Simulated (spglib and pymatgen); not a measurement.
```cif
data_Ce4Ni4Si8
_chemical_formula_sum 'Ce4 Si8 Ni4'
_space_group_name_H-M_alt 'Cmcm'
_space_group_IT_number 63
_space_group_name_Hall '-C 2c 2'
_cell_length_a 4.10861
_cell_length_b 16.30645
_cell_length_c 4.03390
_cell_angle_alpha 90.000
_cell_angle_beta 90.000
_cell_angle_gamma 90.000
loop_
_space_group_symop_operation_xyz
  'x, y, z'
  '-x, -y, -z'
  '-x, -y, z+1/2'
  'x, y, -z+1/2'
  'x, -y, -z'
  '-x, y, z'
  '-x, y, -z+1/2'
  'x, -y, z+1/2'
  'x+1/2, y+1/2, z'
  '-x+1/2, -y+1/2, -z'
  '-x+1/2, -y+1/2, z+1/2'
  'x+1/2, y+1/2, -z+1/2'
  'x+1/2, -y+1/2, -z'
  '-x+1/2, y+1/2, z'
  '-x+1/2, y+1/2, -z+1/2'
  'x+1/2, -y+1/2, z+1/2'
loop_
_atom_site_label
_atom_site_type_symbol
_atom_site_symmetry_multiplicity
_atom_site_Wyckoff_symbol
_atom_site_fract_x
_atom_site_fract_y
_atom_site_fract_z
_atom_site_occupancy
Ce1 Ce 4 c 0.00000 0.10665 0.75000 1
Si1 Si 4 c 0.00000 0.24939 0.25000 1
Si2 Si 4 c 0.00000 0.54024 0.25000 1
Ni1 Ni 4 c 0.00000 0.68087 0.25000 1
```

What layers does a cut along (001) meet, and what is the surface unit cell?

Surface mesh 4.109 Å × 8.408 Å, angle 104.1°, area 33.50 Å². The stacking repeats (up to a lateral shift) every 4.034 Å. Layers (atoms within 0.1 Å grouped), per mesh:

```json
[
 {"layer": "1", "height (Å)": "0.00", "atoms": "Ce Ni Si2", "gap to next (Å)": "2.02"},
 {"layer": "2", "height (Å)": "2.02", "atoms": "Ce Ni Si2", "gap to next (Å)": "2.02"}
]
```

Coordinates from mp-15653 of the Materials Project (computed, not measured). Worked out with spglib and pymatgen to 0.01 Å.
